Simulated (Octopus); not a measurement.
MgTe (P63mc, No. 186):
```
CELL_PARAMETERS angstrom
      4.59020     0.00000     0.00000
     -2.29510     3.97523     0.00000
      0.00000     0.00000     7.43781
ATOMIC_POSITIONS crystal
  Mg 0.33333 0.66667 0.99599
  Mg 0.66667 0.33333 0.49599
  Te 0.33333 0.66667 0.37401
  Te 0.66667 0.33333 0.87401
```
The cell is a database entry, not relaxed again.

Level: LDA. Code: Octopus 16.4. Numerical set-up: grid spacing about 0.16 Å, Γ-centred 6×6×4 k-mesh, no spin polarisation; PseudoDojo 0.4 LDA potentials. Spin-orbit coupling is left out.

Energies in eV against the valence band top; 52 electrons a cell outside the pseudopotentials' cores.

```
k-point (reduced)        band 22  band 23  band 24  band 25  band 26  band 27  band 28  band 29
-----------------------  -------  -------  -------  -------  -------  -------  -------  -------
Γ (0.000, 0.000, 0.000)    -0.53    -0.53    -0.04    -0.04     0.00     2.18     2.77     5.17
M (0.500, 0.000, 0.000)    -2.64    -1.97    -1.26    -1.01    -0.47     3.01     3.71     4.15
K (0.333, 0.333, 0.000)    -2.59    -2.38    -1.42    -1.42    -1.38     3.43     5.54     5.54
A (0.000, 0.000, 0.500)    -2.03    -0.30    -0.30    -0.30    -0.30     3.23     3.23     5.43
L (0.500, 0.000, 0.500)    -3.19    -0.91    -0.91    -0.90    -0.90     3.07     3.07     4.16
H (0.333, 0.333, 0.500)    -2.98    -1.96    -1.96    -0.63    -0.63     3.77     3.77     5.02
```
